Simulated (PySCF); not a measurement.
Gas-phase reaction: AlCl2 + Al → 2 AlCl

Computed with PySCF (xtb for GFN2) and rigid-rotor harmonic-oscillator thermochemistry at 1 bar. The comparison is the NASA 1993 polynomial table, which mixes measured and estimated data. After a fit of one offset per element over all species, the range-separated, M06-2X, PBE0/def2-QZVP and CCSD(T)/def2-TZVPP enthalpies, where run, lie to one side of the table for AlCl2 (+44 kJ/mol), AlCl (-22 kJ/mol): a fault of the table's entry, another state or a shared error of the levels is possible; this was not checked at source. † marks an energy on the PBE0/def2-TZVP geometry and frequencies; other levels use their own. MP2 freezes the core. Open shells (unrestricted): AlCl2 (multiplicity 2), Al (multiplicity 2, electronic degeneracy 6); the rest are closed-shell singlets. GFN2 has no spin-polarisation term. Spin-orbit splitting is ignored; it lowers the true energy and changes the entropy of Al. For this reaction the table lies outside the span of B3LYP, CCSD(T), M06-2X, MP2, PBE0, r2SCAN, ωB97M-V, ωB97X-V in their largest bases here; which side is off was not settled. MP2 isn't extrapolated to the basis-set limit; its ΔH°(298 K) is -189.3 kJ in def2-SVP and -197.5 kJ in def2-TZVPP. The harmonic model lacks anharmonicity and excited electronic states, which grow with temperature; levels with a mode under 35 cm⁻¹ are left out. The table's entry may be an old estimate for AlCl2, AlCl (not checked at source).

```json
[
 {"level": "table", "ΔH°(298 K), kJ": "-152.3", "minus table": "-", "ΔG°(800 K), kJ": "-152.8"},
 {"level": "GFN2-xTB", "ΔH°(298 K), kJ": "-261.8", "minus table": "-109.5", "ΔG°(800 K), kJ": "-257.0"},
 {"level": "M06-2X/def2-TZVP†", "ΔH°(298 K), kJ": "-216.0", "minus table": "-63.7", "ΔG°(800 K), kJ": "-216.1"},
 {"level": "MP2/def2-TZVPP†", "ΔH°(298 K), kJ": "-197.5", "minus table": "-45.2", "ΔG°(800 K), kJ": "-197.5"},
 {"level": "PBE0/def2-TZVP", "ΔH°(298 K), kJ": "-192.2", "minus table": "-39.9", "ΔG°(800 K), kJ": "-192.2"},
 {"level": "LDA/def2-TZVP†", "ΔH°(298 K), kJ": "-218.6", "minus table": "-66.3", "ΔG°(800 K), kJ": "-218.6"}
]
```
